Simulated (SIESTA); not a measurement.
Worked example: relaxation of cell and atoms of As (R-3m, 2 atoms in the cell) in SIESTA.

Method of the run: GGA PBE, numerical atomic orbitals TZP, PseudoDojo PBE standard norm-conserving potentials (rewritten from UPF to PSML) (SIESTA).

The change in words: atoms on their sites; MeshCutoff: 350 Ry → 298 Ry; MD.TypeOfRun: default → CG; MD.Steps: default → 40; MD.MaxForceTol: default → 0.02 eV/Ang; MD.VariableCell: default → true; MD.MaxStressTol: default → 0.05 GPa. Reference geometry:
```xyz
2
Lattice="3.6988 -1.8894 0.0000 3.6988 1.8894 0.0000 2.7336 0.0000 3.1270" Properties=species:S:1:pos:R:3 pbc="T T T"
As     2.3476     0.0000     0.7246
As     7.8314     0.0000     2.4172
```

Reference input (self-consistent single point, DFT, GGA PBE, numerical atomic orbitals TZP, PseudoDojo PBE standard norm-conserving potentials (rewritten from UPF to PSML)): XC.functional = GGA; XC.authors = PBE; potentials = PseudoDojo PBE standard; PAO.BasisSize = TZP; PAO.EnergyShift = 0.01 Ry; MeshCutoff = 350 Ry; kgrid.MonkhorstPack = 4 4 4; OccupationFunction = FD; ElectronicTemperature = 0.1 eV; MaxSCFIterations = 150; SCF.Mixer.Method = Pulay; SCF.Mixer.Weight = 0.1. This run's input differs from it in these lines:

```diff
@@ -17,3 +17,3 @@
 %block AtomicCoordinatesAndAtomicSpecies
-     4.436228347   -0.000000000    1.369240873  1
+     4.345940008    0.000000000    1.341373397  1
     14.799170158    0.000000000    4.567760510  1
@@ -25,3 +25,3 @@
 PAO.EnergyShift              0.01 Ry
-MeshCutoff                   350 Ry
+MeshCutoff                   298 Ry
 %block kgrid.MonkhorstPack
@@ -40,2 +40,7 @@
 Diag.ParallelOverK           true
+MD.TypeOfRun                 CG
+MD.Steps                     40
+MD.MaxForceTol               0.02 eV/Ang
+MD.VariableCell              true
+MD.MaxStressTol              0.05 GPa
 WriteForces                  true
```

Log, with long lists cut:

```
        iscf     Eharris(eV)        E_KS(eV)     FreeEng(eV)     dDmax    Ef(eV) dHmax(eV)
   scf:    1    -5771.756659    -5770.018773    -5770.029714  0.956650 -3.207038  1.879840
   scf:    2    -5770.066436    -5770.043048    -5770.054523  0.005842 -3.246800  1.634295
   scf:    3    -5770.124977    -5770.097099    -5770.111002  0.032862 -3.446750  0.230141
   scf:    4    -5770.102027    -5770.100027    -5770.113330  0.016030 -3.476143  0.047924
   scf:    5    -5770.100085    -5770.100058    -5770.113362  0.000993 -3.471496  0.016135
   scf:    6    -5770.100013    -5770.100036    -5770.113376  0.000721 -3.462860  0.000516
   scf:    7    -5770.100035    -5770.100036    -5770.113376  0.000010 -3.462876  0.000089
   scf:    8    -5770.100037    -5770.100036    -5770.113376  0.000023 -3.462865  0.000014
   scf:    9    -5770.100036    -5770.100036    -5770.113376  0.000001 -3.462866  0.000009
SCF Convergence by DM+H criterion
max |DM_out - DM_in|         :     0.0000011452
max |H_out - H_in|      (eV) :     0.0000092401
SCF cycle converged after 9 iterations

Using DM_out to compute the final energy and forces

siesta: E_KS(eV) =            -5770.1000

siesta: E_KS - E_eggbox =     -5770.1000

siesta: Atomic forces (eV/Ang):
     1    0.529370    0.000000    0.163393
   [... lines left out ...]
siesta: Pressure (static):         53.42474250  kBar
siesta: Pressure (total):         53.42474250  kBar
No target stress found, assuming hydrostatic MD.TargetPressure.
Target stress (kBar)
outcell: Cell volume (Ang**3)        :     45.4671
        iscf     Eharris(eV)        E_KS(eV)     FreeEng(eV)     dDmax    Ef(eV) dHmax(eV)
siesta: Pressure (static):          0.55504562  kBar
siesta: Pressure (total):          0.55504562  kBar
   [... lines left out ...]
outcell: Cell angles (23,13,12) (deg):     56.1974     56.1974     56.1974
outcell: Cell volume (Ang**3)        :     45.4671

siesta: Program's energy decomposition (eV):
siesta: FreeEng =     -5770.205622

siesta: Stress tensor (static) (eV/Ang**3):
siesta:    -0.000776    0.000000   -0.000209
siesta:     0.000000   -0.000100    0.000000
siesta:    -0.000209    0.000000   -0.000164

siesta: Constrained stress tensor (static) (eV/Ang**3):
siesta:    -0.000776    0.000000   -0.000209
siesta:     0.000000   -0.000100    0.000000
siesta:    -0.000209    0.000000   -0.000164

siesta: Cell volume =         45.467092 Ang**3

siesta: Pressure (static):
siesta:                Solid            Molecule  Units
siesta:           0.00000377          0.00000203  Ry/Bohr**3
siesta:           0.00034643          0.00018626  eV/Ang**3
siesta:           0.55504562          0.29841536  kBar
```

The relaxation ended unconverged. 

The starting cell has typed, rounded lattice constants, without a prior relaxation at this level. Its lattice was rescaled by up to half a per cent. Values carry the incompleteness of an atom-centred basis.

Cost on one core of a shared machine: roughly 4 min.
